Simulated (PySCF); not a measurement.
Gas-phase reaction: BH3 + 4 NH2 → HBNH + 3 NH3

Computed with PySCF and rigid-rotor harmonic-oscillator thermochemistry at 1 bar. † marks an energy on the PBE0/def2-TZVP geometry and frequencies; other levels use their own. MP2 and CCSD(T) freeze the core. Open shells (unrestricted): NH2 (multiplicity 2); the rest are closed-shell singlets. B3LYP is the form with VWN-RPA correlation. HBNH: computed as isolated molecules; such fragments, hydroxides, amides, oligomers or adducts are transient or little studied in the gas. MP2 isn't extrapolated to the basis-set limit; its ΔH°(298 K) is -950.5 kJ in def2-SVP and -978.9 kJ in def2-TZVPP. CCSD(T) isn't extrapolated to the basis-set limit; its ΔH°(298 K) is -879.6 kJ in def2-SVP and -896.7 kJ in def2-TZVPP. The harmonic model lacks anharmonicity and excited electronic states, which grow with temperature; levels with a mode under 35 cm⁻¹ are left out.

```
level               ΔE electronic, kJ  ΔH°(298 K), kJ  ΔS°(298 K), J/K  ΔG°(800 K), kJ
------------------  -----------------  --------------  ---------------  --------------
B3LYP/def2-TZVP†                 -940            -881             -180            -734
CCSD(T)/def2-SVP†                -939            -880             -180            -733
M06-2X/def2-TZVP†                -991            -932             -180            -785
MP2/def2-SVP†                   -1010            -951             -180            -803
MP2/def2-TZVPP†                 -1038            -979             -180            -832
PBE/def2-TZVP†                   -994            -935             -180            -788
PBE0/def2-SVP†                   -963            -904             -180            -757
PBE0/def2-TZVP                   -952            -893             -180            -746
r2SCAN/def2-TZVP†                -923            -864             -180            -717
ωB97X-V/def2-TZVP†               -959            -900             -180            -753
```
ΔH° is lowest at MP2/def2-TZVPP† and highest at r2SCAN/def2-TZVP†. No reference value is set beside these.
